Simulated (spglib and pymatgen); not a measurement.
**LaYO$_{3}$: a form to analyse**

```yaml
crystal:
  lattice:
    - [6.12356, 0.00000, 0.00000]
    - [0.00000, 8.61090, 0.00000]
    - [0.00000, 0.00000, 5.91593]
  atoms:
    - { symbol: La, position: [0.45233, 0.25000, 0.98415] }
    - { symbol: La, position: [0.54767, 0.75000, 0.01585] }
    - { symbol: La, position: [0.04767, 0.75000, 0.48415] }
    - { symbol: La, position: [0.95233, 0.25000, 0.51585] }
    - { symbol: Y, position: [0.00000, 0.00000, 0.00000] }
    - { symbol: Y, position: [0.50000, 0.00000, 0.50000] }
    - { symbol: Y, position: [0.50000, 0.50000, 0.50000] }
    - { symbol: Y, position: [0.00000, 0.50000, 0.00000] }
    - { symbol: O, position: [0.19297, 0.07092, 0.69108] }
    - { symbol: O, position: [0.80703, 0.92908, 0.30892] }
    - { symbol: O, position: [0.30703, 0.92908, 0.19108] }
    - { symbol: O, position: [0.69297, 0.07092, 0.80892] }
    - { symbol: O, position: [0.69297, 0.42908, 0.80892] }
    - { symbol: O, position: [0.30703, 0.57092, 0.19108] }
    - { symbol: O, position: [0.80703, 0.57092, 0.30892] }
    - { symbol: O, position: [0.19297, 0.42908, 0.69108] }
    - { symbol: O, position: [0.06273, 0.25000, 0.13275] }
    - { symbol: O, position: [0.93727, 0.75000, 0.86725] }
    - { symbol: O, position: [0.43727, 0.75000, 0.63275] }
    - { symbol: O, position: [0.56273, 0.25000, 0.36725] }
```

### Question
Convert this structure to an XYZ file.

### Answer

```xyz
20
Lattice="6.1236 0.0000 0.0000 0.0000 8.6109 0.0000 0.0000 0.0000 5.9159" Properties=species:S:1:pos:R:3 pbc="T T T"
La     2.7699     2.1527     5.8222
La     3.3537     6.4582     0.0938
La     0.2919     6.4582     2.8642
La     5.8316     2.1527     3.0517
Y      0.0000     0.0000     0.0000
Y      3.0618     0.0000     2.9580
Y      3.0618     4.3055     2.9580
Y      0.0000     4.3055     0.0000
O      1.1817     0.6107     4.0884
O      4.9419     8.0002     1.8275
O      1.8801     8.0002     1.1304
O      4.2434     0.6107     4.7855
O      4.2434     3.6948     4.7855
O      1.8801     4.9161     1.1304
O      4.9419     4.9161     1.8275
O      1.1817     3.6948     4.0884
O      0.3841     2.1527     0.7853
O      5.7394     6.4582     5.1306
O      2.6776     6.4582     3.7433
O      3.4459     2.1527     2.1726
```

Coordinates from mp-10429 of the Materials Project (computed, not measured). Analysis: spglib and pymatgen, 0.01 Å.
